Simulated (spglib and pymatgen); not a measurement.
A powder of La$_{2}$Hf$_{2}$O$_{7}$ is cubic.

Simulated powder pattern, Ag Kα, λ = 0.560885 Å (kinematic, ideal powder, no thermal factors, no anomalous dispersion; the 18 strongest lines at most, above 1 %, up to 2θ = 30°):

```tsv
2θ (°)	I/Imax (%)
5.18	3.1
9.94	3.2
10.38	100
11.99	37
15.60	1.2
16.99	52
19.95	54
20.85	14
23.14	1.4
24.12	8.9
26.32	24
27.02	20
29.65	17
```

What lattice and cell parameters give these lines?

With 1/d² = (h² + k² + l²)/a², the values of sin²θ stand in the ratios 3 : 11 : 12 : 16 : 27 : 32 : 44 : 48 : 59 : 64 : 76 : 80 : 96. Centring F, a = 10.7388 Å, b = 10.7388 Å, c = 10.7388 Å, α = 90.00°, β = 90.00°, γ = 90.00°. Lines: 5.18° (111), 9.94° (311), 10.38° (222), 11.99° (400), 15.60° (333)+(511), 16.99° (440), 19.95° (622), 20.85° (444), 23.14° (731)+(553), 24.12° (800), 26.32° (662), 27.02° (840), 29.65° (844). The structure behind the pattern has space group Fd-3m, origin choice 1 (No. 227); the lines alone need not fix it.

Coordinates from mp-12533 of the Materials Project (computed, not measured). Worked out with spglib and pymatgen to 0.01 Å.
